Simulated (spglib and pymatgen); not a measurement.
# Eu5Pt2 in C2/c

Space group C2/c (No. 15); a = 16.5957 Å, b = 6.8819 Å, c = 7.7487 Å, α = γ = 90.00°, β = 97.29°

```
atom  site  symmetry       x       y       z
----  ----  --------  ------  ------  ------
Eu      8f         1  0.0912  0.1061  0.4191
Eu      8f         1  0.2819  0.0765  0.1798
Eu      4e         2  0.0000  0.5711  0.2500
Pt      8f         1  0.1086  0.2890  0.0807
```

Problem. Decompose the zone-centre vibrations into irreducible representations and say which are IR or Raman active.

Solution. Point group 2/m, 14 atoms in the primitive cell, 42 modes. Γ = 10Ag + 11Bg + 10Au + 11Bu. Acoustic: Au + 2Bu. IR active: 9Au + 9Bu. Raman active: 10Ag + 11Bg. Silent: none. (Labels as in phonopy's character tables, standard setting.)

The structure is the DFT-relaxed one (GGA, GGA+U or r2SCAN) of Materials Project entry mp-1104413. Worked out with spglib and pymatgen to 0.01 Å.
